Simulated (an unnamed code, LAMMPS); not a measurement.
# Which site? a vacancy of O in amorphous 42Ga2O3-58Al2O3 (mol %) (95 atoms), part 3 of 3

Aim: make a vacancy of O at several sites of amorphous 42Ga2O3-58Al2O3 (mol %) (95 atoms), relax each, and compare their energies.

unnamed code; Kohn-Sham DFT, PBE, PAW (set soft_2), plane waves.

The cell: 16 Ga, 22 Al and 57 O. The quench rate of 100 K/ps is many orders above laboratory rates. The network of bonds at the start is that of the classical potential that made the cell. Only the Γ point is sampled, in a cell whose shortest periodic width is 10 Å.

So far. Step 7 (Vacancy of O, site O82): The relaxation converged after 8 steps, 0.574 eV below its start, with a largest force component of 0.041 eV/Å.

### 8. Vacancy of O, site O57

The site has 3 bonded neighbours (AlGa2) at 1.86 Å on average. 

Input file input.yaml:

```yaml
crystal:
  lattice:
    - [9.86095, 0.0, 0.0]
    - [0.0, 9.86095, 0.0]
    - [0.0, 0.0, 9.86095]
  atoms:
    [... atom lines 1 to 53 left out ...]
    - { symbol: O, position: [0.15239, 0.52662, 0.11008] }
    - { symbol: O, position: [0.68915, 0.72102, 0.95479] }
    - { symbol: O, position: [0.17568, 0.99603, 0.913] }
    - { symbol: O, position: [0.98218, 0.7802, 0.31643] }
    - { symbol: O, position: [0.1892, 0.33108, 0.35181] }
    - { symbol: O, position: [0.23646, 0.14793, 0.12442] }
    - { symbol: O, position: [0.64236, 0.01212, 0.45227] }
    [... atom lines 61 to 94 left out ...]
magnetization:
  spin_polarized: true
kpoints:
  mp_grid: { grid: [1, 1, 1] }
hamiltonian:
  xc: pbe
scf:
  occupations: { method: fermi_dirac, width: 0.025 }
  lower_state_search: "off"
output:
  forces: true
  eigenvalues: true
relax:
  f_tol: 0.05
  max_steps: 90
```

Started as:

```sh
dft run input.yaml --threads 4 --pin off --max-ram 8192MiB --backend cpu --events-out ev --progress --plain --runs-dir out
```

Numbers of over 12 decimals in the logs are rounded to 6 here.

Log:

```text
[...]
Crystal: 94 atoms, lattice volume = 958.862 Å³
Basis set: ecut = 420 eV, 18805 PW (Γ), exchange–correlation on 144×144×144 points (8 copies of the dense FFT grid, shifted against one another)
Bands: 400, of which v1, the nominal top of the filled ones, is band 305 counted from 1 (304 counted from 0)
Symmetry: 1 space group operations
[...]
k-points: 1
[...]
Starting moments: Σ|m| = 1.8 μB on 3 of 94 sites
[...]
SCF iter   1: F=—  HF=-104248.471393 eV  |F-HF|=—  |Δ(HF+E_count)|=         —  Δρ=6.48e-2 (↑5.90e-2 ↓6.48e-2)  dr2=1.15e2  dr2_m=1.54e0  M=0.000 μB ∫|m|=0.214 μB  β_m=0.30  ethr=3.10e-3  ⟨swp⟩=6.0  Hψ=3169  notcnv=0  defer=29
[...]
SCF iter  11: F=-104209.633538 eV  HF=-104209.633542 eV  |F-HF|=3.71e-6  |Δ(HF+E_count)|=   1.72e-5  Δρ=1.73e-5 (↑1.73e-5 ↓1.71e-5)  dr2=1.07e-5  dr2_m=6.03e-8  M=0.000 μB ∫|m|=0.001 μB  ethr=1.02e-8  ⟨swp⟩=16.0  Hψ=4144  notcnv=0
[...]
SCF 1 converged in 11 iterations: F = -104209.633538 eV  dr2 = 1.07e-5
[...]
relax step   1: F+E_penalty+E_count = -104209.63353827 eV  Δ(F+E_penalty+E_count) = +0.000e0 eV  max|allowed force component| = 1.229e0 eV/Å  Δτ_max = 0.0000 Å  (11 SCF iters, dr2 threshold 6.25e-5 eV, accepted)
[... from here on, the SCF cycles and remarks between the steps are left out ...]
relax step   2: F+E_penalty+E_count = -104209.92501760 eV  Δ(F+E_penalty+E_count) = -2.915e-1 eV  max|allowed force component| = 7.440e-1 eV/Å  Δτ_max = 0.1130 Å  (6 SCF iters, dr2 threshold 9.44e-5 eV, accepted)
relax step   3: F+E_penalty+E_count = -104210.16470398 eV  Δ(F+E_penalty+E_count) = -2.397e-1 eV  max|allowed force component| = 6.265e-1 eV/Å  Δτ_max = 0.1985 Å  (7 SCF iters, dr2 threshold 3.46e-5 eV, accepted)
relax step   4: F+E_penalty+E_count = -104210.23442063 eV  Δ(F+E_penalty+E_count) = -6.972e-2 eV  max|allowed force component| = 1.641e-1 eV/Å  Δτ_max = 0.0529 Å  (6 SCF iters, dr2 threshold 1.00e-4 eV, accepted)
relax step   5: F+E_penalty+E_count = -104210.09681123 eV  Δ(F+E_penalty+E_count) = +1.376e-1 eV  max|allowed force component| = 6.720e-1 eV/Å  Δτ_max = 0.2000 Å  (11 SCF iters, rejected (line search))
relax step   6: F+E_penalty+E_count = -104210.25019757 eV  Δ(F+E_penalty+E_count) = -1.578e-2 eV  max|allowed force component| = 3.987e-1 eV/Å  Δτ_max = 0.1000 Å  (10 SCF iters, accepted)
relax step   7: F+E_penalty+E_count = -104210.22382467 eV  Δ(F+E_penalty+E_count) = +2.637e-2 eV  max|allowed force component| = 4.202e-1 eV/Å  Δτ_max = 0.1000 Å  (7 SCF iters, dr2 threshold 1.09e-5 eV, rejected (line search))
relax step   8: F+E_penalty+E_count = -104210.29041383 eV  Δ(F+E_penalty+E_count) = -4.022e-2 eV  max|allowed force component| = 1.762e-1 eV/Å  Δτ_max = 0.0500 Å  (9 SCF iters, accepted)
relax step   9: F+E_penalty+E_count = -104210.30735993 eV  Δ(F+E_penalty+E_count) = -1.695e-2 eV  max|allowed force component| = 1.337e-1 eV/Å  Δτ_max = 0.0500 Å  (6 SCF iters, dr2 threshold 6.07e-6 eV, accepted)
relax step  10: F+E_penalty+E_count = -104210.33742757 eV  Δ(F+E_penalty+E_count) = -3.007e-2 eV  max|allowed force component| = 2.673e-1 eV/Å  Δτ_max = 0.0732 Å  (6 SCF iters, dr2 threshold 3.49e-6 eV, accepted)
relax step  11: F+E_penalty+E_count = -104210.40211430 eV  Δ(F+E_penalty+E_count) = -6.469e-2 eV  max|allowed force component| = 3.776e-1 eV/Å  Δτ_max = 0.1086 Å  (6 SCF iters, dr2 threshold 4.11e-5 eV, accepted)
relax step  12: F+E_penalty+E_count = -104210.51063483 eV  Δ(F+E_penalty+E_count) = -1.085e-1 eV  max|allowed force component| = 3.823e-1 eV/Å  Δτ_max = 0.1645 Å  (6 SCF iters, dr2 threshold 1.00e-4 eV, accepted)
relax step  13: F+E_penalty+E_count = -104210.58787141 eV  Δ(F+E_penalty+E_count) = -7.724e-2 eV  max|allowed force component| = 1.093e0 eV/Å  Δτ_max = 0.1951 Å  (6 SCF iters, dr2 threshold 1.00e-4 eV, accepted)
relax step  14: F+E_penalty+E_count = -104210.77868942 eV  Δ(F+E_penalty+E_count) = -1.908e-1 eV  max|allowed force component| = 2.412e-1 eV/Å  Δτ_max = 0.2000 Å  (7 SCF iters, dr2 threshold 1.00e-4 eV, accepted)
relax step  15: F+E_penalty+E_count = -104210.85814643 eV  Δ(F+E_penalty+E_count) = -7.946e-2 eV  max|allowed force component| = 2.219e-1 eV/Å  Δτ_max = 0.2000 Å  (8 SCF iters, dr2 threshold 3.64e-6 eV, accepted)
relax step  16: F+E_penalty+E_count = -104210.90584537 eV  Δ(F+E_penalty+E_count) = -4.770e-2 eV  max|allowed force component| = 3.559e-1 eV/Å  Δτ_max = 0.2000 Å  (8 SCF iters, dr2 threshold 3.08e-6 eV, accepted)
relax step  17: F+E_penalty+E_count = -104210.92120153 eV  Δ(F+E_penalty+E_count) = -1.536e-2 eV  max|allowed force component| = 1.760e-1 eV/Å  Δτ_max = 0.0386 Å  (5 SCF iters, dr2 threshold 1.00e-4 eV, accepted)
relax step  18: F+E_penalty+E_count = -104210.93610414 eV  Δ(F+E_penalty+E_count) = -1.490e-2 eV  max|allowed force component| = 9.179e-2 eV/Å  Δτ_max = 0.0792 Å  (6 SCF iters, dr2 threshold 7.57e-6 eV, accepted)
relax step  19: F+E_penalty+E_count = -104210.93864697 eV  Δ(F+E_penalty+E_count) = -2.543e-3 eV  max|allowed force component| = 5.419e-2 eV/Å  Δτ_max = 0.0155 Å  (7 SCF iters, accepted)
relax step  20: F+E_penalty+E_count = -104210.93969528 eV  Δ(F+E_penalty+E_count) = -1.048e-3 eV  max|allowed force component| = 2.195e-2 eV/Å  Δτ_max = 0.0191 Å  (7 SCF iters, accepted)
SCF converged after 7 iterations
Magnetization: 0.0000 μB (305.0000 up, 305.0000 down)
Absolute magnetization: 0.0000 μB (∫|ρ↑−ρ↓|, with the PAW one-centre terms)
[...]
Per-site moments (μB) at R_I (Å): [(-7.691306494369029e-10, 0.777448), (-3.769493197249758e-9, 0.752220), (9.901569972284028e-9, 0.782689), (-8.660976020017033e-10, 0.759348), (8.371278549341008e-9, 0.774641), [...]
Free energy (F): -104210.939695 eV
[...]
Internal energy: -104210.939695 eV  (E = F + TS)
E sigma→0 (E₀):  -104210.939695 eV
Fermi energy:    9.355634 eV
[...]
Σ components = -104210.939695   (vs F -104210.939695, Δ=0.00e0)
--- Forces (eV/Å), atoms counted from 1 ---
  atom   1  Ga    -0.00482739     0.00502255    -0.00606354
  atom   2  Ga     0.01287373    -0.00665777     0.01577129
  atom   3  Ga    -0.00408980    -0.00383594     0.01282799
  atom   4  Ga     0.00983035     0.00573759     0.00454330
[...]
atom  94  O     -0.00737598     0.00066937    -0.00027987
  max |Σ_I F_I| component: 2.65e-4 eV/Å
--- Band table (eV) ---
[...]
--- Relaxed structure (20 steps of the walk, 18 accepted, 0 SCFs on fresh bases) ---
  F+E_penalty+E_count = -104210.93969528 eV   max|allowed force component| = 2.195e-2 eV/Å
  atoms:
    - { symbol: Ga, position: [0.808699, 0.435937, 0.677667] }
    - { symbol: Ga, position: [0.619599, 0.568033, 0.831933] }
    - { symbol: Ga, position: [0.032872, 0.434777, 0.972706] }
    - { symbol: Ga, position: [0.562847, 0.739434, 0.571686] }
[...]
- { symbol: O, position: [0.679485, 0.874188, 0.691564] }
```

It took 4.1 min on 4 threads of Intel Xeon Platinum 8559C (Emerald Rapids), shared host; peak memory 2.4 GiB; 16 min of CPU time.

The relaxation converged after 20 steps, 1.31 eV below its start, with a largest force component of 0.022 eV/Å.

The surroundings of the place of the removed atom, after relaxation: 12 atoms, nearest first, with positions taken from that point. Atoms keep their numbers of the cell before the removal, where the removed atom was number 57.

| atom | x | y | z | distance (Å) | bonds |
| --- | --- | --- | --- | --- | --- |
| Al35 | 0.01 | -1.24 | 1.00 | 1.59 | 4 |
| Ga9 | 1.38 | -0.56 | -0.93 | 1.76 | 3 |
| Ga5 | -0.33 | 1.95 | -0.63 | 2.08 | 5 |
| O54 | -1.88 | 1.01 | -0.05 | 2.14 | 3 |
| O45 | -0.19 | -0.02 | 2.31 | 2.32 | 4 |
| O41 | 1.69 | 1.35 | -1.13 | 2.44 | 4 |
| O60 | -1.30 | -2.16 | 0.19 | 2.53 | 3 |
| O49 | -0.50 | 1.31 | -2.47 | 2.84 | 3 |
| O87 | 0.72 | 2.72 | 0.80 | 2.92 | 3 |
| O94 | 1.59 | -2.15 | 1.20 | 2.93 | 3 |
| Al27 | -2.30 | 0.91 | 1.67 | 2.99 | 5 |
| O71 | 0.72 | -1.25 | -2.68 | 3.04 | 3 |

The column of bonds counts only the pairs O-Al within 2.48 Å, O-Ga within 2.48 Å; other neighbours, such as metal atoms beside each other in a compound, aren't counted, and periodic images can show an atom twice.

The largest move is 1.07 Å, by O45.

### 9. Vacancy of O, site O45

The site has 4 bonded neighbours (Al3Ga) at 1.98 Å on average. 

Input and log are left out; they have the form of those shown for this kind of step.

Elapsed: 2.7 min, on 4 threads of Intel Xeon Platinum 8559C (Emerald Rapids), shared host; peak memory 2.4 GiB.

The relaxation converged after 14 steps, 0.927 eV below its start, with a largest force component of 0.038 eV/Å.

### 10. Vacancy of O, site O49

The site has 3 bonded neighbours (Al2Ga) at 1.82 Å on average. 

Input and log are left out; they have the form of those shown for this kind of step.

It took 91 s on 4 threads of Intel Xeon Platinum 8559C (Emerald Rapids), shared host; peak memory 2.3 GiB; 5.9 min of CPU time.

The relaxation converged after 8 steps, 0.528 eV below its start, with a largest force component of 0.042 eV/Å.

### 11. The sites compared

All these cells hold the same atoms, so their energies can be compared with no chemical potential.

```
site  neighbours  mean distance (Å)  atoms within 6 Å  energy over the best site (eV)  before relaxation (eV)  gain on relaxing (eV)
 O57       AlGa2               1.86                87                            0.00                    0.00                   1.31
 O82       AlGa2               1.88                92                            1.06                    0.32                   0.57
 O45       Al3Ga               1.98                90                            1.12                    0.74                   0.93
 O49       Al2Ga               1.82                87                            1.73                    0.95                   0.53
 O56         Al3               1.80                87                            2.10                    1.36                   0.57
 O92         Al5               2.02                93                            2.22                    1.34                   0.43
```

Neighbours are those of the relaxed host within 2.38 Å (O-Al), 2.48 Å (O-Ga); other pairs aren't counted.

### 12. Findings

The cheapest site is O57 (3 neighbours, AlGa2); the dearest, O92 (5 neighbours, Al5), costs 2.2 eV more. By coordination the energies over the best site are 0.00 to 2.10 eV with 3 neighbours, 1.12 eV with 4 neighbours and 2.22 eV with 5 neighbours. Relaxation gains 0.43 to 1.3 eV and leaves the best site the same.

**Limits.** Defects are neutral and interact with their images. The reference ran with fixed occupations, but 6 of the 6 defect cells with fermi-dirac smearing of 0.025 eV, spin polarised. In a disordered cell the relaxation can also rearrange atoms far from the site. In the spin-polarised runs the search for a state of lower energy was switched off. Only 6 of the 57 O sites were tried; unless symmetry makes the others alike to these, a cheaper one may exist. The pressure of 8.5 GPa means that a free cell would grow at this level.

The DFT runs together took 17 min of wall time.

[Logs are printed without paths, hosts, clocks, repeated set-up lines and the standing remarks that a program may print on its own settings, such as how far it seeks lower states.]

[Hosts, paths, dates, database ids (printed as entryN), source tags and the programs' standing remarks are cut or masked in the printed files.]
